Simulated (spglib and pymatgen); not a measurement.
## LiVS2: a form to analyse

A powder of LiVS2 is trigonal.

Simulated powder pattern, Cu Kα, λ = 1.54184 Å (kinematic, ideal powder, no thermal factors, no anomalous dispersion; the 18 strongest lines at most, above 1 %, up to 2θ = 90°):

```
2θ (°)  I/Imax (%)
------  ----------
14.64           78
29.63          6.7
33.20          100
42.33           77
52.58           36
54.77           26
54.89           12
61.30          6.3
63.61           13
69.55          2.9
69.70           15
79.18          1.6
79.37          8.2
84.96           15
86.73          3.0
87.02           11
```

**Question.** Assign Miller indices and find the cell.

**Answer.** Centring P, a = 3.4812 Å, b = 3.4812 Å, c = 6.0486 Å, α = 90.00°, β = 90.00°, γ = 120.00°. Lines: 14.64° (0001), 29.63° (1 0 -1 0), 33.20° (1 0 -1 1)+(0 1 -1 1), 42.33° (1 0 -1 2)+(0 1 -1 2), 52.58° (1 1 -2 0), 54.77° (0 1 -1 3)+(1 0 -1 3), 54.89° (1 1 -2 1), 61.30° (0004), 63.61° (0 2 -2 1)+(2 0 -2 1), 69.55° (0 1 -1 4)+(1 0 -1 4), 69.70° (0 2 -2 2)+(2 0 -2 2), 79.18° (0005), 79.37° (2 0 -2 3)+(0 2 -2 3), 84.96° (1 1 -2 4), 86.73° (1 0 -1 5)+(0 1 -1 5), 87.02° (2 1 -3 1)+(1 2 -3 1). The structure behind the pattern has space group P-3m1 (No. 164); the lines alone need not fix it.

Coordinates from mp-7543 of the Materials Project (computed, not measured). By spglib and pymatgen, symprec 0.01 Å.
